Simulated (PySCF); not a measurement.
Gas-phase reaction: 4 C3H7 (i-propyl) + 3 O → 3 C3H8O (1-propanol) + C3H4 (allene)

Method: PySCF energies plus ideal-gas RRHO corrections (1 bar). 'Table' is the NASA 1993 thermochemical table (part measured, part estimated). † marks an energy on the PBE0/def2-TZVP geometry and frequencies. MP2 freezes the core. Open shells (unrestricted): C3H7 (i-propyl) (multiplicity 2), O (multiplicity 3); the rest are closed-shell singlets. Spin-orbit splitting is ignored; it lowers the true energy and changes the entropy of O. MP2 isn't extrapolated to the basis-set limit. The table's entry may be an old estimate for C3H7 (i-propyl), C3H8O (1-propanol) (not checked at source).

LDA/def2-TZVP† gives ΔH°(298 K) = -2078.5 kJ.

Q: What does MP2/def2-SVP† give, and where does the table lie?

A: MP2/def2-SVP†: -1620.9 kJ. Table: -1695.4 kJ.
